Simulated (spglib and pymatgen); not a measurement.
Li₂FeO₂F in P-3m1

Space group P-3m1 (No. 164); a = b = 2.967 Å, c = 14.491 Å, α = β = 90.00°, γ = 120.00°

```tsv
atom	site	symmetry	x	y	z
Li	1a	-3m.	0.0000	0.0000	0.0000
Li	1b	-3m.	0.0000	0.0000	0.5000
Li	2d	3m.	0.3333	0.6667	0.3388
Fe	2d	3m.	0.6667	0.3333	0.1688
O	2d	3m.	0.3333	0.6667	0.0909
O	2c	3m.	0.0000	0.0000	0.2467
F	2d	3m.	0.6667	0.3333	0.4191
```

**Question.** What layers does a cut along (110) meet, and what is the surface unit cell?

**Answer.** Surface mesh 5.140 Å × 14.491 Å, angle 90.0°, area 74.48 Å². The stacking repeats (up to a lateral shift) every 1.484 Å. Layers (atoms within 0.1 Å grouped), per mesh:

```csv
layer,height (Å),atoms,gap to next (Å)
1,0.00,Fe2 F2 Li4 O4,1.48
```

The structure is the DFT-relaxed one (GGA, GGA+U or r2SCAN) of Materials Project entry mp-754758. (spglib and pymatgen; tolerance 0.01 Å.)
